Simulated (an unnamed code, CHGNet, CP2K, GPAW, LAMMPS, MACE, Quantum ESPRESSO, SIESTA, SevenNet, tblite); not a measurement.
# Running amorphous 63GeO2-24PbO-13Al2O3 (mol %) (115 atoms) with GPAW, part 2 of 2

Aim: run amorphous 63GeO2-24PbO-13Al2O3 (mol %) (115 atoms) in GPAW and see how near its forces come to a plane-wave reference.

Program: GPAW 26.7.0; the method stands at each step. Banners, paths, timers and routine set-up lines are dropped from the logs unmarked, and long logs keep their key lines alone; longer cuts are marked.

So far. Step 3 (PBE, LCAO szp(dzp), h 0.18 Å): Against the first run (56 %), the force difference from the reference is 71 %, with 1080 basis functions against 1585: the smaller basis costs accuracy. Step 4 (PBE, LCAO dzp, h 0.25 Å): Against the first run (56 %), the force difference from the reference is 89 %: the grid matters here.

## (5) PBE, LCAO sz(dzp), h 0.18 Å

Method: Kohn-Sham DFT, PBE, PAW, atomic orbitals (sz(dzp)).

File run.py:

```python
import numpy as np
from ase.io import read
from gpaw import GPAW, FermiDirac

atoms = read("structure.xyz")
atoms.calc = GPAW(
    mode="lcao",
    basis="sz(dzp)",
    h=0.18,
    xc="PBE",
    kpts={"size": (1, 1, 1), "gamma": True},
    occupations=FermiDirac(0.05),
    maxiter=200,
    symmetry={"point_group": False},
    txt="gpaw.txt",
)
energy = atoms.get_potential_energy(force_consistent=True)
forces = atoms.get_forces()
print(f"energy {energy:.6f} eV")
print("forces (eV/A)")
for i, (a, f) in enumerate(zip(atoms, forces)):
    print(f"{i:4d} {a.symbol:2s} {f[0]:10.5f} {f[1]:10.5f} {f[2]:10.5f}")
print(f"Fermi level {atoms.calc.get_fermi_level():.4f} eV")
for k in range(len(atoms.calc.get_ibz_k_points())):
    for s in range(atoms.calc.get_number_of_spins()):
        e = atoms.calc.get_eigenvalues(kpt=k, spin=s)
        n = np.searchsorted(e, atoms.calc.get_fermi_level())
        print(f"k {k} spin {s} levels about the Fermi level:", np.round(e[max(n - 6, 0):n], 4).tolist(), "|", np.round(e[n:n + 6], 4).tolist())
```

File structure.xyz:

```xyz
115
Lattice="12.01659 0.00000 0.00000 0.00000 12.01659 0.00000 0.00000 0.00000 12.01659" Properties=species:S:1:pos:R:3 pbc="T T T"
[... 115 atom lines left out: the same atoms as in the first run ...]
```

On the command line:

```bash
$ OMP_NUM_THREADS=1 python run.py > output.txt
```

What it wrote:

```text
energy -573.434621 eV
forces (eV/A)
   0 Ge    0.49003   -0.08894   -1.15223
   1 Ge    0.22143    0.68163    0.39449
   2 Ge    0.04707   -1.59951   -0.03573
   3 Ge   -0.10440    1.05661    1.31195
   4 Ge    0.70238    0.79139   -0.31049
   5 Ge    0.17850    0.88475    1.70646
   6 Ge   -0.40262    1.06353    0.28064
   7 Ge   -2.19293   -2.28442   -0.37813
   8 Ge    0.22290   -0.71685    0.16502
   9 Ge    1.44987   -0.15305   -0.80265
  10 Ge   -0.94059    1.60992    2.14058
  11 Ge    0.06412   -0.34036   -0.81586
  12 Ge   -0.05745   -1.46216    0.89166
  13 Ge    0.20177    0.39686   -0.32300
  14 Ge   -0.66025   -0.99942    0.71465
  15 Ge   -0.24235   -0.52096   -1.44080
  16 Ge   -0.32257   -1.17084   -1.06043
  17 Ge   -1.13956   -0.14321   -1.51137
  18 Ge   -0.74602    0.62109    0.97336
  19 Ge   -0.92251    0.54413   -0.17871
  20 Ge   -0.49170   -0.67176   -1.31580
  21 Ge    0.12186    0.10695   -0.33813
  22 Ge    0.62028    0.22416   -0.07996
  23 Ge   -0.82302    0.37544    0.43627
[...]
107 O     1.04806   -1.00398    1.27352
 108 O     1.19033    0.02960    2.95827
 109 O     1.43537   -0.99556   -0.96852
 110 O     1.66967    0.31886    0.57139
 111 O     1.06382   -0.08124   -0.67565
 112 O    -2.28939   -0.14912   -0.46782
 113 O     0.34967    2.47803   -2.48700
 114 O     0.19850    4.73191    0.56004
Fermi level 5.1380 eV
k 0 spin 0 levels about the Fermi level: [3.8131, 3.8493, 3.8569, 3.9522, 4.109, 4.2925] | [5.9827, 6.2087, 6.3248, 6.5393, 6.581, 6.6733]
```

gpaw.txt:

```text
Input parameters:
  mode=LCAO(),
  basis={'default': 'sz(dzp)'},
  h=0.18,
  kpts=MonkhorstPack(size=(1, 1, 1), gamma=True),
  maxiter=200,
  occupations=Occupations(name='fermi-dirac', width=0.05, fixmagmom=False),
  symmetry=Symmetry(point_group=False),
  xc=XC(name='PBE')
Unit cell  # Å
| periodic |         x |         y |         z |   lengths |    angles |
[... lines left out ...]
  Fermi-Dirac:
[... lines left out ...]
convergence criteria:
- Maximum [total energy] change in last 3 cyles: 0.0005 eV / valence electron
[... lines left out ...]
Converged in 11 steps
[... lines left out ...]
  Free energy:    -573.434621
  Extrapolated:   -573.434621
dipole moment: (-46.377754, -31.929348, 13.281916)  # |e|*Ang
Fermi level: 5.138
Eigenvalues  # (at kpt = [0.000, 0.000, 0.000])
| band index |      eig [eV] | occ [0-2] |
|------------|---------------|-----------|
|          0 |       -16.433 |     2.000 |
|        ... |               |           |
|        334 |         3.719 |     2.000 |
|        335 |         3.759 |     2.000 |
[...]
|        349 |         6.822 |     0.000 |
|        ... |               |           |
|        414 |        12.617 |     0.000 |
Gap: 1.690 eV
Transition (v -> c):
  (s=0, k=0, n=341, [0.00, 0.00, 0.00]) -> (s=0, k=0, n=342, [0.00, 0.00, 0.00])
No difference between direct/indirect transitions
```

Numbers from this run, and their distance from the reference:

* r.m.s. force component: 1.271 eV/Å
* r.m.s. difference of force components: 650.1 meV/Å
* longest difference of force vectors: 3120 meV/Å
* force difference over r.m.s. force: 85.17 %
* slope of forces against the reference's: 1.524
* correlation of force components: 0.9152
* gap (highest filled to lowest empty level): 1.69 eV
* gap difference: -0.4509 eV

This is a coarse setting, run to see what it loses.

Against the first run (56 %), the force difference from the reference is 85 %, with 505 basis functions against 1585: the smaller basis costs accuracy.

## (6) The ladder

Differences are against the plane-wave reference, forces as r.m.s. over components; share is that over the reference's r.m.s. force, slope the least-squares factor from reference forces to these. Total energies of different programs have different zeros and aren't compared.

| run | Δ force, r.m.s. (meV/Å) | share (%) | slope | Δ gap (eV) |
| --- | --- | --- | --- | --- |
| reference | - | - | - | - |
| GPAW PBE, LCAO dzp, h 0.18 Å | 430 | 56.3 | 1.418 | -0.161 |
| GPAW PBE, LCAO szp(dzp), h 0.18 Å (coarse) | 541 | 70.9 | 1.522 | -0.428 |
| GPAW PBE, LCAO dzp, h 0.25 Å (coarse) | 682 | 89.4 | 1.483 | -0.159 |
| GPAW PBE, LCAO sz(dzp), h 0.18 Å (coarse) | 650 | 85.2 | 1.524 | -0.451 |

Rows marked coarse were listed beforehand as settings not expected to be converged; some can still land near the reference.

Within one program, basis, potentials and functional, energies share a zero. Each run against its twin at the usual cutoff or grid and solver:

| run | twin | Δ energy (meV/atom) | Δ force, r.m.s. (meV/Å) |
| --- | --- | --- | --- |
| GPAW PBE, LCAO dzp, h 0.25 Å | LCAO dzp, h 0.18 Å | 376 | 481 |

## (7) Results

```yaml
nearest_in_forces: GPAW PBE, LCAO dzp, h 0.18 Å, 56 %
```

The PBE run in local orbitals, coarse settings apart, differs by 56 % (GPAW PBE, LCAO dzp, h 0.18 Å); basis, grid and potentials can all enter, and differences of this size make the forces unusable. Runs with settings chosen to be coarse differ by 71 % (GPAW PBE, LCAO szp(dzp), h 0.18 Å) to 89 % (GPAW PBE, LCAO dzp, h 0.25 Å), their programs' other errors included. GPAW PBE, LCAO dzp, h 0.18 Å stiffens the forces by a factor of 1.42 while following their directions (correlation 0.967); the difference isn't even, but is largest on one element. At the same functional, gaps differ from the reference's 2.14 eV by between -0.45 and -0.16 eV. The potentials hold different valence shells: 924 electrons in the reference, 684 in GPAW; this bears on differences. GPAW's setups keep the filled d shell of Ge in the core. The quench rate of 100 K/ps is many orders above laboratory rates, so the cell is likely richer in defects and strain than a real sample. The network of bonds at the start is that of the classical potential that made the cell, and needn't be the one that DFT or experiment would give. The reference's pressure of 3.4 GPa belongs to a cell and atoms that aren't relaxed at this level. The electronic-structure runs sample only Γ, in a cell whose shortest periodic width is 12 Å. Spin–orbit coupling is left out, which matters for the levels of the heavy elements.

[Also dropped from logs without a mark: logging warnings of Python, and SIESTA's first energy breakdown and zero terms.]

[Logs are printed without paths, hosts, clocks, repeated set-up lines and the standing remarks that a program may print on its own settings, such as how far it seeks lower states.]

[Hosts, paths, dates, database ids (printed as entryN), source tags and the programs' standing remarks are cut or masked in the printed files.]

[This study's Quantum ESPRESSO runs used version 7.5.]
